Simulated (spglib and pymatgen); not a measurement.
# Mg(InSe2)2: a form to analyse

Space group P-1 (No. 2); a = 7.0907 Å, b = 8.1971 Å, c = 13.7056 Å, α = 81.23°, β = 84.98°, γ = 89.98°

```json
[
 {"atom": "Mg", "site": "2i", "symmetry": "1", "x": "0.7498", "y": "0.6273", "z": "0.0015"},
 {"atom": "Mg", "site": "2i", "symmetry": "1", "x": "0.1314", "y": "0.1997", "z": "0.7048"},
 {"atom": "In", "site": "2i", "symmetry": "1", "x": "0.7611", "y": "0.1237", "z": "0.0000"},
 {"atom": "In", "site": "2i", "symmetry": "1", "x": "0.8613", "y": "0.3005", "z": "0.2928"},
 {"atom": "In", "site": "2i", "symmetry": "1", "x": "0.3710", "y": "0.5567", "z": "0.2913"},
 {"atom": "In", "site": "2i", "symmetry": "1", "x": "0.3710", "y": "0.0471", "z": "0.2954"},
 {"atom": "Se", "site": "2i", "symmetry": "1", "x": "0.1868", "y": "0.2823", "z": "0.3739"},
 {"atom": "Se", "site": "2i", "symmetry": "1", "x": "0.1057", "y": "0.1545", "z": "0.8934"},
 {"atom": "Se", "site": "2i", "symmetry": "1", "x": "0.1858", "y": "0.7798", "z": "0.3757"},
 {"atom": "Se", "site": "2i", "symmetry": "1", "x": "0.9006", "y": "0.3528", "z": "0.1033"},
 {"atom": "Se", "site": "2i", "symmetry": "1", "x": "0.3120", "y": "0.4683", "z": "0.6254"},
 {"atom": "Se", "site": "2i", "symmetry": "1", "x": "0.3975", "y": "0.5982", "z": "0.1013"},
 {"atom": "Se", "site": "2i", "symmetry": "1", "x": "0.6898", "y": "0.0280", "z": "0.3759"},
 {"atom": "Se", "site": "2i", "symmetry": "1", "x": "0.4012", "y": "0.1006", "z": "0.1042"}
]
```

### Question
List the spots of the zero-order Laue zone for the beam along [211].

### Answer
one of each Friedel pair, out to 0.59 1/Å (kinematic intensities, thin crystal, no double diffraction; above 0.5 % of the strongest):

```csv
hkl,g (1/Å),d (Å),I (%)
0 1 -1,0.153,6.519,8.7
1 -1 -1,0.198,5.040,1.9
1 -2 0,0.283,3.534,73
0 2 -2,0.307,3.259,2.4
1 1 -3,0.315,3.176,0.8
2 -1 -3,0.383,2.611,9.3
2 -2 -2,0.397,2.520,1.0
1 -3 1,0.410,2.441,1.7
2 0 -4,0.428,2.338,100
1 2 -4,0.447,2.238,12
0 3 -3,0.460,2.173,1.9
2 -3 -1,0.464,2.155,0.9
2 1 -5,0.516,1.938,1.6
2 -4 0,0.566,1.767,58
3 -2 -4,0.571,1.750,20
3 -1 -5,0.588,1.701,1.1
```

Structure: Materials Project mp-1006591, relaxed with DFT. Worked out with spglib and pymatgen to 0.01 Å.
